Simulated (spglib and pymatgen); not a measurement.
**Zn$_{3}$InGaO$_{6}$ in R3m**

Space group R3m, hexagonal axes (No. 160); a = b = 3.3370 Å, c = 42.1246 Å, α = β = 90.00°, γ = 120.00°

```csv
atom,site,symmetry,x,y,z
Zn,3a,3m,0.0000,0.0000,0.7390
Zn,3a,3m,0.0000,0.0000,0.2588
Zn,3a,3m,0.0000,0.0000,0.1342
In,3a,3m,0.0000,0.0000,0.9991
Ga,3a,3m,0.0000,0.0000,0.8628
O,3a,3m,0.0000,0.0000,0.0868
O,3a,3m,0.0000,0.0000,0.9103
O,3a,3m,0.0000,0.0000,0.8153
O,3a,3m,0.0000,0.0000,0.1957
O,3a,3m,0.0000,0.0000,0.3061
O,3a,3m,0.0000,0.0000,0.6917
```

Task: List all atoms of the conventional cell.

Result: 33 atoms, in fractional coordinates:

```
atom       x       y       z
----  ------  ------  ------
Zn    0.0000  0.0000  0.7390
Zn    0.3333  0.6667  0.4057
Zn    0.6667  0.3333  0.0723
Zn    0.0000  0.0000  0.2588
Zn    0.3333  0.6667  0.9255
Zn    0.6667  0.3333  0.5921
Zn    0.0000  0.0000  0.1342
Zn    0.3333  0.6667  0.8009
Zn    0.6667  0.3333  0.4675
In    0.0000  0.0000  0.9991
In    0.3333  0.6667  0.6658
In    0.6667  0.3333  0.3324
Ga    0.0000  0.0000  0.8628
Ga    0.3333  0.6667  0.5295
Ga    0.6667  0.3333  0.1961
O     0.0000  0.0000  0.0868
O     0.3333  0.6667  0.7535
O     0.6667  0.3333  0.4201
O     0.0000  0.0000  0.9103
O     0.3333  0.6667  0.5770
O     0.6667  0.3333  0.2436
O     0.0000  0.0000  0.8153
O     0.3333  0.6667  0.4820
O     0.6667  0.3333  0.1486
O     0.0000  0.0000  0.1957
O     0.3333  0.6667  0.8624
O     0.6667  0.3333  0.5290
O     0.0000  0.0000  0.3061
O     0.3333  0.6667  0.9728
O     0.6667  0.3333  0.6394
O     0.0000  0.0000  0.6917
O     0.3333  0.6667  0.3584
O     0.6667  0.3333  0.0250
```

The structure is the DFT-relaxed one (GGA, GGA+U or r2SCAN) of Materials Project entry mp-1215740. By spglib and pymatgen, symprec 0.01 Å.
